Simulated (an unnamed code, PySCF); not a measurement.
The unnamed-code input:
Input for the unnamed code:
```yaml
crystal:
  periodic: [false, false, false]
  atoms:
    - {symbol: C, position_ang: [0.30015245, 0.57654307, -0.00320973]}
    - {symbol: C, position_ang: [-0.04616333, -0.74099440, 0.01074143]}
    - {symbol: O, position_ang: [0.81661887, 1.61515168, -0.00946412]}
    - {symbol: O, position_ang: [-1.12307586, -1.33031135, -0.00098104]}
    - {symbol: H, position_ang: [0.92772123, -1.29201474, 0.03837103]}
basis:
  gaussian:
    orbitals: def2-SVP
hamiltonian:
  xc: {name: wB97M-V}
magnetization: {spin_polarized: true, initial_magnetization: 1}
accuracy: high
```

Task: Convert this to an input for PySCF.

Result: One answer among several that fit: 
```python
from pyscf import gto, scf, dft

mol = gto.Mole()
mol.atom = '''
    C     0.30015245    0.57654307   -0.00320973
    C    -0.04616333   -0.74099440    0.01074143
    O     0.81661887    1.61515168   -0.00946412
    O    -1.12307586   -1.33031135   -0.00098104
    H     0.92772123   -1.29201474    0.03837103
'''
mol.basis = 'def2-svp'
mol.spin = 1
mol.verbose = 3
mol.build()

mf = dft.UKS(mol)
mf.xc = 'wb97m_v'
mf.grids.atom_grid = (99, 590)
mf.grids.prune = None
mf.kernel()
```

Both were run: the unnamed code gave -226.931893 Eh and PySCF -226.931892 Eh, 0.000 mEh apart.
